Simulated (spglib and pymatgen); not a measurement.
# Cs$_{2}$NaLaBr$_{6}$ in Fm-3m

Space group Fm-3m (No. 225); a = b = c = 11.743 Å, α = β = γ = 90.00°

```json
[
 {"atom": "Cs", "site": "8c", "symmetry": "-43m", "x": "0.2500", "y": "0.2500", "z": "0.2500"},
 {"atom": "Na", "site": "4a", "symmetry": "m-3m", "x": "0.0000", "y": "0.0000", "z": "0.0000"},
 {"atom": "La", "site": "4b", "symmetry": "m-3m", "x": "0.5000", "y": "0.5000", "z": "0.5000"},
 {"atom": "Br", "site": "24e", "symmetry": "4m.m", "x": "0.0000", "y": "0.0000", "z": "0.2504"}
]
```

Problem. Describe the stacking of atomic layers parallel to (111) and the surface mesh of an ideal cut.

Solution. Surface mesh 8.303 Å × 8.303 Å, angle 120.0°, area 59.71 Å². The stacking repeats (up to a lateral shift) every 6.780 Å. Layers (atoms within 0.1 Å grouped), per mesh:

```
layer  height (Å)   atoms  formal charge  gap to next (Å)
-----  ----------  ------  -------------  ---------------
1            0.00      Na             +1             1.70
2            1.70  Cs Br3             -2             1.69
3            3.39      La             +3             1.69
4            5.08  Br3 Cs             -2             1.70
```

With formal charges Cs +1, Na +1, La +3, Br -1: every repeat unit of whole layers carries a dipole, Tasker type III (polar); the ideal cut needs charge compensation.

The structure is the DFT-relaxed one (GGA, GGA+U or r2SCAN) of Materials Project entry mp-1079096. (spglib and pymatgen; tolerance 0.01 Å.)
